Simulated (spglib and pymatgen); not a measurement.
A powder of Mn₂Sb is tetragonal.

Simulated powder pattern, Cu Kα, λ = 1.54184 Å (kinematic, ideal powder, no thermal factors, no anomalous dispersion; the 18 strongest lines at most, above 1 %, up to 2θ = 90°):

```
2θ (°)  I/Imax (%)
------  ----------
25.67           34
26.25           18
31.33           37
34.06           43
39.82           22
41.31          100
44.90           49
45.96          6.7
51.52          6.1
52.43           10
52.75           10
61.55           22
65.37           15
72.78          7.6
75.81          7.1
77.89           16
79.35           10
80.34           26
```

**Question.** Assign Miller indices and find the cell.

**Answer.** Centring P, a = 4.038 Å, b = 4.038 Å, c = 6.791 Å, α = 90.00°, β = 90.00°, γ = 90.00°. Lines: 25.67° (101), 26.25° (002), 31.33° (110), 34.06° (111), 39.82° (003), 41.31° (112), 44.90° (200), 45.96° (103), 51.52° (113), 52.43° (211), 52.75° (202), 61.55° (203), 65.37° (220), 72.78° (204), 75.81° (311), 77.89° (115), 79.35° (223), 80.34° (312). The structure behind the pattern has space group P4/nmm, origin choice 1 (No. 129); the lines alone need not fix it.

Coordinates from mp-20664 of the Materials Project (computed, not measured). By spglib and pymatgen, symprec 0.01 Å.
